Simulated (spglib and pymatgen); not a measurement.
Total pair distribution g(r) of the ideal crystal, all pairs weighted alike, broadened by a Gaussian of σ = 0.08 Å:

(r (Å), g(r)): (2.6, 0.00); (2.7, 0.02); (2.8, 0.55); (2.9, 3.09); (3.0, 4.41); (3.1, 1.75); (3.2, 0.64); (3.3, 1.95); (3.4, 3.01); (3.5, 2.63); (3.6, 0.95); (3.7, 0.62); (3.8, 0.72); (3.9, 0.62); (4.0, 0.76); (4.1, 1.07); (4.2, 1.53); (4.3, 0.84); (4.4, 0.23); (4.5, 0.60); (4.6, 0.97); (4.7, 0.33); (4.8, 0.03); (4.9, 0.15); (5.0, 0.66); (5.1, 0.86); (5.2, 0.33); (5.3, 0.08); (5.4, 0.55); (5.5, 1.68); (5.6, 2.07); (5.7, 1.53); (5.8, 2.07); (5.9, 1.84); (6.0, 1.37)

Task: Pick the candidate that matches the pair distribution.
(A) Y3Ga9Pt2, Immm (No. 71), a = 4.2824 Å, b = 9.7124 Å, c = 12.5536 Å, α = β = γ = 90.00°
(B) YGaPt, Pnma (No. 62), a = 6.9593 Å, b = 4.4151 Å, c = 7.5969 Å, α = β = γ = 90.00°
(C) Y5BiPt2, I4/mcm (No. 140), a = b = 7.8082 Å, c = 13.8032 Å, α = β = γ = 90.00°
(D) YSnPt, Pnma (No. 62), a = 7.1984 Å, b = 4.5576 Å, c = 7.9896 Å, α = β = γ = 90.00°

Result: C, Y5BiPt2, I4/mcm (No. 140), a = b = 7.8082 Å, c = 13.8032 Å, α = β = γ = 90.00°

Other candidates: Y3Ga9Pt2, DFT-relaxed, Materials Project mp-1104240; YGaPt, DFT-relaxed, Materials Project mp-1103353; YSnPt, DFT-relaxed, Materials Project mp-22275.

Structure: Materials Project mp-1207770, relaxed with DFT. By spglib and pymatgen, symprec 0.01 Å.
